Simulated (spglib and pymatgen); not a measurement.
```cif
data_I12O4W4
_chemical_formula_sum 'W4 I12 O4'
_space_group_name_H-M_alt 'P42/mnm'
_space_group_IT_number 136
_space_group_name_Hall '-P 4n 2n'
_cell_length_a 13.98673
_cell_length_b 13.98673
_cell_length_c 3.86776
_cell_angle_alpha 90.000
_cell_angle_beta 90.000
_cell_angle_gamma 90.000
loop_
_atom_site_label
_atom_site_type_symbol
_atom_site_symmetry_multiplicity
_atom_site_Wyckoff_symbol
_atom_site_fract_x
_atom_site_fract_y
_atom_site_fract_z
_atom_site_occupancy
W1 W 4 f 0.39300 0.39300 0.00000 1
I1 I 4 g 0.09921 0.09921 0.50000 1
I2 I 8 i 0.19933 0.40132 0.00000 1
O1 O 4 g 0.39792 0.39792 0.50000 1
```

Task: What layers does a cut along (101) meet, and what is the surface unit cell?

Result: Surface mesh 13.987 Å × 14.512 Å, angle 90.0°, area 202.97 Å². The stacking repeats (up to a lateral shift) every 3.728 Å. Layers (atoms within 0.1 Å grouped), per mesh:

```
layer  height (Å)  atoms  gap to next (Å)
-----  ----------  -----  ---------------
1            0.00     O2             0.36
2            0.36     I2             0.74
3            1.10  W2 I4             0.76
4            1.86  I4 W2             0.74
5            2.60     I2             0.36
6            2.97     O2             0.76
```

Coordinates from mp-28573 of the Materials Project (computed, not measured). Analysis: spglib and pymatgen, 0.01 Å.
